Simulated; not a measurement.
C3H12AlN, charge -1, doublet, at the geometry of the source list (a state made from the parent by changing its charge; the spin is typed, not shown lowest) (a gas-phase anion, which may not be bound at this level). Base run: PBE0/3-21G.

Geometry (Å):
```xyz
17

Al    -0.2297     0.1093     0.1887
C      0.0764     2.0746    -0.1025
H      0.9142     2.3351    -0.7604
H      0.2699     2.5958     0.8398
H     -0.8005     2.5664    -0.5340
C      0.4176    -0.7028     1.9090
H      0.8806     0.0347     2.5733
H      1.1499    -1.5131     1.8069
H     -0.4131    -1.1299     2.4798
C     -1.7981    -0.7504    -0.7271
H     -2.5510    -0.0095    -1.0128
H     -2.3166    -1.4580    -0.0733
H     -1.5706    -1.3075    -1.6437
N      1.3026    -0.6208    -1.0779
H      1.4013    -1.6261    -0.9687
H      2.1886    -0.1792    -0.8489
H      1.0785    -0.4186    -2.0482
```
Charge -1, spin multiplicity 2.
Orbitals are unrestricted.
All else is at the program's defaults.

The base run was repeated with changes; each row names its change, and settings that it needs were set with it.

| change | basis functions | E (Eh) | core-seconds (rough) |
|---|---|---|---|
| base | 73 | -416.04368 | 6 |
| basis = STO-3G | 41 | -413.03580 | 10 |
| basis = 6-31G | 73 | [?] | 10 |
| basis = 6-31+G* | 123 | -418.40616 | 50 |
| basis = pc-1 | 134 | [?] | 20 |
| basis = def2-SVP | 134 | -418.15275 | 10 |
| basis = pcseg-1 | 134 | -418.32138 | 20 |
| basis = cc-pVDZ | 134 | -418.34894 | 20 |
| basis = 6-31G** | 139 | -418.34031 | 20 |
| basis = 6-311G** | [?] | [?] | 30 |
| basis = 6-311++G** | 203 | -418.48986 | 40 |
| basis = pcseg-2 | [?] | [?] | 50 |
| basis = cc-pV(T+d)Z | 327 | -418.45907 | 60 |

Problem. Some entries are withheld; supply them.

Solution. 
- basis = 6-31G, E (Eh): -418.26925
- basis = pc-1, E (Eh): -418.33196
- basis = 6-311G**, basis functions: 171
- basis = 6-311G**, E (Eh): -418.43093
- basis = pcseg-2, basis functions: 322
- basis = pcseg-2, E (Eh): -418.48588

Totals compare only among sets that treat the same electrons; sets with core potentials leave the core out.

A gas-phase anion may not be bound at this level; its values then depend on the basis.
